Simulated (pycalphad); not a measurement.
Phase fractions of Al-83.01Ta (wt.%)

Computed with pycalphad from the COST 507 light-alloy database (1999), at 1 atm. The data set is of 1999 and partly superseded. Phase fractions are per mole of atoms. Diffusion is slow at the low end, where real alloys seldom reach equilibrium.

| T (K) | LIQUID | AL3TA2_H | SIGMA | AL3TA2_L |
|---|---|---|---|---|
| 1850 | 1.000 | - | - | - |
| 1750 | - | 0.878 | 0.122 | - |
| 1650 | - | 0.877 | 0.123 | - |
| 1550 | - | 0.877 | 0.123 | - |
| 1450 | - | - | 0.122 | 0.878 |
| 1350 | - | - | 0.120 | 0.880 |
| 1250 | - | - | 0.117 | 0.883 |
| 1150 | - | - | 0.115 | 0.885 |
| 1050 | - | - | 0.113 | 0.887 |
| 950 | - | - | 0.111 | 0.889 |
| 850 | - | - | 0.109 | 0.891 |
| 750 | - | - | 0.108 | 0.892 |
| 650 | - | - | 0.106 | 0.894 |
| 550 | - | - | 0.104 | 0.896 |

Database names, with the compositions (at.%) that they take in these runs: AL3TA2_H: Al 60 Ta 40; SIGMA: Ta 57-61 Al 39-43; AL3TA2_L: Al 60 Ta 40.
